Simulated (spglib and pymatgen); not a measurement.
This cell was written in a non-standard basis with a shifted origin.

```cif
data_Cu2Ga2S2Se2
_chemical_formula_sum 'Cu2 Ga2 S2 Se2'
_space_group_name_H-M_alt 'P 1'
_space_group_IT_number 1
_cell_length_a 6.67179
_cell_length_b 6.67179
_cell_length_c 6.67179
_cell_angle_alpha 131.521
_cell_angle_beta 70.932
_cell_angle_gamma 131.589
loop_
_space_group_symop_operation_xyz
  'x, y, z'
loop_
_atom_site_label
_atom_site_type_symbol
_atom_site_fract_x
_atom_site_fract_y
_atom_site_fract_z
_atom_site_occupancy
Cu1 Cu 0.18980 0.56022 0.09631 1
Cu2 Cu 0.46220 0.06022 0.86871 1
Ga1 Ga 0.95637 0.06022 0.36288 1
Ga2 Ga 0.69563 0.56022 0.60214 1
S1 S 0.32600 0.55964 0.73193 1
S2 S 0.82600 0.56080 0.23309 1
Se1 Se 0.08399 0.06821 0.98251 1
Se2 Se 0.56801 0.05223 0.48251 1
```

Question: Find the space group, the conventional cell and the occupied Wyckoff positions.

Answer: Orthorhombic, point group 222, Pearson symbol oI16; the primitive cell holds 8 atoms. Sites, in one of the equivalent choices of origin:

Space group I2₁2₁2₁ (No. 24); a = 5.4710 Å, b = 5.4782 Å, c = 10.8678 Å, α = 90.00°, β = 90.00°, γ = 90.00°

```tsv
atom	site	symmetry	x	y	z
Ga	4c	..2	0.5000	0.2500	0.1196
Cu	4c	..2	0.0000	0.2500	0.3862
Se	4a	2..	0.2420	0.0000	0.2500
S	4b	.2.	0.2500	0.4994	0.0000
```

The structure is the DFT-relaxed one (GGA, GGA+U or r2SCAN) of Materials Project entry mp-1224872. By spglib and pymatgen, symprec 0.01 Å.
